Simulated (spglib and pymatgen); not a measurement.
# RbAlPdF6: a form to analyse

This cell was written in a non-standard basis with a shifted origin.

```
RbAlPdF6
1.0
    7.39311     0.00000   -10.28941
    7.39311    -7.23291     0.00000
    0.00000     0.00000   -10.28941
Al F Pd Rb
4 24 4 4
Cartesian
  8.42134  -5.16039  -8.70710
 12.11790  -5.16039 -13.85181
  8.42134  -1.54394 -18.99651
  4.72479  -1.54394 -13.85181
  6.89371  -1.76910  -7.73115
  7.42948  -5.15446 -10.23601
  4.94740  -3.35216  -3.39653
  5.71665  -1.53801 -15.38071
  8.12429  -3.35216 -15.29994
  8.64395  -3.35216  -8.87297
 12.41495  -6.96862 -10.15524
  2.55587  -1.31878  -9.68306
  6.25243  -5.38555  -2.58645
 11.12604  -5.15446 -12.32291
  3.73293  -1.54987 -12.32291
  2.02009  -1.53801  -7.17820
  7.42948  -1.54987 -10.23601
  3.19715  -1.76910  -4.53835
  5.71665  -5.16632  -5.09130
  8.19874  -6.96862  -8.54124
  6.25243  -1.31878 -12.87586
  4.42773  -3.35216  -7.25897
 10.59026  -4.93523 -14.82776
  9.41320  -5.16632  -7.17820
  9.94898  -5.38555  -9.68306
 11.89529  -6.96862 -14.01767
  6.89371  -4.93523  -7.73115
  8.71840  -6.96862 -12.40368
 10.04236  -3.35216 -16.29482
 14.19344  -6.96862 -11.40879
 10.49689  -6.96862 -11.15012
  6.34580  -3.35216  -6.26409
  8.28043  -6.96862  -4.91885
  8.56226  -3.35216 -12.49536
  4.86570  -3.35216 -10.06356
 11.97699  -6.96862  -7.35065
```

Problem. Reduce this cell to its standard setting and name the space group.

Solution. Orthorhombic, point group mmm, Pearson symbol oP36; the primitive cell holds 36 atoms. Sites, in one of the equivalent choices of origin:

Space group Pnma (No. 62); a = 7.3931 Å, b = 7.2329 Å, c = 10.2894 Å, α = 90.00°, β = 90.00°, γ = 90.00°

```csv
atom,site,symmetry,x,y,z
Rb,4c,.m.,0.4809,0.2500,0.1318
Al,4a,-1,0.0000,0.0000,0.0000
Pd,4c,.m.,0.2193,0.7500,0.2626
F,8d,1,0.2066,0.0311,0.9052
F,8d,1,0.1342,0.0008,0.1486
F,4c,.m.,0.0402,0.2500,0.6407
F,4c,.m.,0.4699,0.2500,0.4839
```

The structure is the DFT-relaxed one (GGA, GGA+U or r2SCAN) of Materials Project entry mp-18453. By spglib and pymatgen, symprec 0.01 Å.
